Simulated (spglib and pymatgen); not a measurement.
## Zn(CO2)2 structure problem

```yaml
crystal:
  lattice:
    - [5.38438, 0.00000, 0.00000]
    - [0.00000, 5.31173, 0.00000]
    - [-3.12230, 0.00000, 5.49895]
  atoms:
    - { symbol: Zn, position: [0.00000, 0.00000, 0.00000] }
    - { symbol: Zn, position: [0.00000, 0.50000, 0.50000] }
    - { symbol: C, position: [0.54564, 0.11238, 0.09002] }
    - { symbol: C, position: [0.45436, 0.88762, 0.90998] }
    - { symbol: C, position: [0.45436, 0.61238, 0.40998] }
    - { symbol: C, position: [0.54564, 0.38762, 0.59002] }
    - { symbol: O, position: [0.36104, 0.30086, 0.63925] }
    - { symbol: O, position: [0.63896, 0.69914, 0.36075] }
    - { symbol: O, position: [0.63896, 0.80086, 0.86075] }
    - { symbol: O, position: [0.36104, 0.19914, 0.13925] }
    - { symbol: O, position: [0.20122, 0.80458, 0.82418] }
    - { symbol: O, position: [0.79878, 0.19542, 0.17582] }
    - { symbol: O, position: [0.79878, 0.30458, 0.67582] }
    - { symbol: O, position: [0.20122, 0.69542, 0.32418] }
```

Question: Give the reciprocal lattice vectors (with 2π) and the volume of the Brillouin zone.

Answer: rows in 1/Å:
```
1.1669  0.0000  0.6626
0.0000  1.1829  0.0000
0.0000  0.0000  1.1426
```

Zone volume 1.577 Å⁻³.

Question: Reduce the Γ-centred 6×4×4 Monkhorst–Pack mesh by symmetry and time reversal: how many points are left?

Answer: 42 of 96.

Structure: Materials Project mp-559437, relaxed with DFT. By spglib and pymatgen, symprec 0.01 Å.
